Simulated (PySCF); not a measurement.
Gas-phase reaction: 2 WF₆ + WO₃ = 3 WOF₄

Method: PySCF energies (xtb for GFN2) plus ideal-gas RRHO corrections (1 bar). † marks an energy on the PBE0/def2-TZVP geometry and frequencies; other levels use their own. All species are closed-shell singlets. B3LYP is the form with VWN-RPA correlation. W: scalar-relativistic def2 core potential, no spin-orbit coupling. The harmonic model lacks anharmonicity and excited electronic states, which grow with temperature; levels with a mode under 35 cm⁻¹ are left out. Soft modes under 120 cm⁻¹ make the harmonic entropy rough for WOF₄.

ΔH° and ΔS° at 298 K: B3LYP/def2-TZVP† -393 kJ, 29 J/K; GFN2-xTB -119 kJ, 3 J/K; HF/def2-TZVP† -473 kJ, 29 J/K; M06-2X/def2-TZVP† -432 kJ, 29 J/K.

Question: With the heat capacities included, give log10 K (1 bar) at 600, 1000, 1400, 2000, 2500 K from B3LYP/def2-TZVP†, GFN2-xTB, HF/def2-TZVP†, M06-2X/def2-TZVP†.

Answer: 
```
T (K)  B3LYP/def2-TZVP†  GFN2-xTB  HF/def2-TZVP†  M06-2X/def2-TZVP†
-----  ----------------  --------  -------------  -----------------
600                35.7      10.4           42.6               39.1
1000               22.0       6.2           26.2               24.0
1400               16.1       4.4           19.1               17.6
2000               11.7       3.1           13.8               12.7
2500                9.7       2.4           11.3               10.5
```
